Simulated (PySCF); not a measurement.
Gas-phase reaction: GeO2 + CS ⇌ GeS + CO2

Computed with PySCF and rigid-rotor harmonic-oscillator thermochemistry at 1 bar. † marks an energy on the PBE0/def2-TZVP geometry and frequencies; other levels use their own. 6-31G* has spherical d functions here. All species are closed-shell singlets. Ge: all electrons, no relativistic terms. GeO2: computed as isolated molecules; such fragments, hydroxides, amides, oligomers or adducts are transient or little studied in the gas.

HF/def2-TZVP† gives ΔH°(298 K) = -581 kJ.

Problem. What do M06-2X/def2-TZVP†, HF/6-31G*, PBE/def2-TZVP† give?

Solution. M06-2X/def2-TZVP†: -504 kJ; HF/6-31G*: -629 kJ; PBE/def2-TZVP†: -497 kJ. For scale, ΔH°(298 K) is -581 kJ at this level, -510 kJ at ωB97M-V/def2-TZVP†, and runs from -629 to -454 kJ over the 20 levels computed.
